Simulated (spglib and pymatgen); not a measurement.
A powder of Ga₂AsP is trigonal.

Simulated powder pattern, Ag Kα, λ = 0.560885 Å (kinematic, ideal powder, no thermal factors, no anomalous dispersion; the 18 strongest lines at most, above 1 %, up to 2θ = 30°):

```
2θ (°)  I/Imax (%)
------  ----------
5.01           5.7
9.60           4.9
10.03          100
11.58          2.3
12.63          3.8
15.07          3.2
16.41           80
17.17          2.1
19.27           51
20.76          1.4
22.35          1.6
23.29           14
23.84          1.1
25.24          1.1
25.41           21
26.58          1.1
28.62           28
```

### Question
Assign Miller indices and find the cell.

### Answer
Centring R, a = 3.9302 Å, b = 3.9302 Å, c = 19.2518 Å, α = 90.00°, β = 90.00°, γ = 120.00°. Lines: 5.01° (0003), 9.60° (1 0 -1 1), 10.03° (0 1 -1 2)+(0006), 11.58° (1 0 -1 4), 12.63° (0 1 -1 5), 15.07° (1 0 -1 7)+(0009), 16.41° (1 1 -2 0)+(0 1 -1 8), 17.17° (1 1 -2 3), 19.27° (1 1 -2 6)+(2 0 -2 2), 20.76° (2 0 -2 5)+(0 1 -1 11), 22.35° (0 2 -2 7)+(1 1 -2 9), 23.29° (2 0 -2 8), 23.84° (1 0 -1 13), 25.24° (2 1 -3 1)+(0 0 0 15), 25.41° (1 2 -3 2)+(0 2 -2 10), 26.58° (1 2 -3 5)+(2 0 -2 11), 28.62° (1 2 -3 8)+(3 0 -3 0). The structure behind the pattern has space group R3m, hexagonal axes (No. 160); the lines alone need not fix it.

Structure: Materials Project mp-1224789, relaxed with DFT. (spglib and pymatgen; tolerance 0.01 Å.)
